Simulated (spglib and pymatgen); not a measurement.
Sr2CuO3 structure problem

```
CELL_PARAMETERS angstrom
     -1.75833     1.96398     6.30796
      1.75833    -1.96398     6.30796
      1.75833     1.96398    -6.30796
ATOMIC_POSITIONS crystal
  Sr 0.14693 0.64693 0.50000
  Sr 0.85307 0.35307 0.50000
  Cu 0.50000 0.00000 0.50000
  O  0.00000 0.00000 0.00000
  O  0.34582 0.84582 0.50000
  O  0.65418 0.15418 0.50000
```

Compute the reciprocal basis b1, b2, b3 (a_i·b_j = 2π δ_ij).

rows in 1/Å:
```
0.0000  1.5996  0.4980
1.7867  0.0000  0.4980
1.7867  1.5996  0.0000
```

Zone volume 2.847 Å⁻³.

How many irreducible k-points remain of a Γ-centred 8×8×8 mesh, with time reversal?

95 of 512.

Coordinates from mp-5456 of the Materials Project (computed, not measured). Analysis: spglib and pymatgen, 0.01 Å.
